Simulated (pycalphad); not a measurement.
Source of the numbers: pycalphad with the COST 507 light-alloy database (1999); pressure 1 atm. These are 1990s assessments: newer ones move some temperatures and phases.

Molar enthalpy of Al-30.46Sn-1.248Zn (wt.%) in equilibrium (SER reference):

```json
[
 {"T (K)": "1100", "H (kJ/mol)": "35.51", "phases": "liquid"},
 {"T (K)": "1060", "H (kJ/mol)": "34.26", "phases": "liquid"},
 {"T (K)": "1020", "H (kJ/mol)": "33.00", "phases": "liquid"},
 {"T (K)": "980", "H (kJ/mol)": "31.74", "phases": "liquid"},
 {"T (K)": "940", "H (kJ/mol)": "30.48", "phases": "liquid"},
 {"T (K)": "900", "H (kJ/mol)": "29.23", "phases": "liquid"},
 {"T (K)": "860", "H (kJ/mol)": "20.22", "phases": "fcc + liquid"},
 {"T (K)": "820", "H (kJ/mol)": "16.57", "phases": "fcc + liquid"},
 {"T (K)": "780", "H (kJ/mol)": "14.86", "phases": "fcc + liquid"},
 {"T (K)": "740", "H (kJ/mol)": "13.38", "phases": "fcc + liquid"},
 {"T (K)": "700", "H (kJ/mol)": "12.03", "phases": "fcc + liquid"},
 {"T (K)": "660", "H (kJ/mol)": "10.74", "phases": "fcc + liquid"},
 {"T (K)": "620", "H (kJ/mol)": "9.51", "phases": "fcc + liquid"},
 {"T (K)": "580", "H (kJ/mol)": "8.32", "phases": "fcc + liquid"},
 {"T (K)": "540", "H (kJ/mol)": "7.16", "phases": "fcc + liquid"},
 {"T (K)": "500", "H (kJ/mol)": "6.04", "phases": "fcc + liquid"},
 {"T (K)": "460", "H (kJ/mol)": "4.28", "phases": "fcc + bct (Sn)"},
 {"T (K)": "420", "H (kJ/mol)": "3.21", "phases": "fcc + bct (Sn)"},
 {"T (K)": "380", "H (kJ/mol)": "2.16", "phases": "fcc + bct (Sn)"}
]
```

Cooling from 900 K to 460 K, across the freezing range, releases 25.0 kJ/mol, or 701 J/g. The slope is 31 J/(mol K) in the liquid and 27 J/(mol K) just below the solidus, where it includes any heat of precipitation. Liquidus 889 K, solidus 497 K. Changes were sought between steps of 40 K, so a narrower field can be missed.
